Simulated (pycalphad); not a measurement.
Effect of Sn content in Al-Sn-Zn

Source of the numbers: pycalphad with the COST 507 light-alloy database (1999); pressure 1 atm. The data set is of 1999 and partly superseded. Amounts are mole fractions of atoms.

```tsv
alloy	liquidus (°C)	first solid	solidus (°C)	phases at 327 °C
Al-3.28Sn-3.13Zn (at.%)	630	fcc	209	fcc 0.96, liquid 0.04
Al-9.85Sn-3.13Zn (at.%)	606	fcc	208	fcc 0.89, liquid 0.11
Al-13.14Sn-3.13Zn (at.%)	598	fcc	207	fcc 0.85, liquid 0.15
```
